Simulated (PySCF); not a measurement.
Vertical excitations of a molecule C3H7FOSi from TDA-CAM-B3LYP/def2-SVPD run with PySCF, as energy in eV (oscillator strength): 4.25 (0.002), 6.95 (0.160), 7.45 (0.001), 7.76 (0.012), 8.07 (0.024), 8.20 (0.017), 8.21 (0.012), 8.28 (0.090), 8.31 (0.015), 8.64 (0.028). Lowest triplet (TDA): 3.65 eV. The structure is a stationary point at PBE-D3(BJ)/def2-SVP. One conformer was computed; it need not be the lowest.

Problem. Pick the molecule that these values belong to.
(A) C[Si@H](F)CC=O
(B) F[SiH2]C1COC1
(C) O[C@@H]1C[C@]1(F)[SiH3]
(D) C[SiH2][C@@H](F)C=O

Solution. D, C[SiH2][C@@H](F)C=O
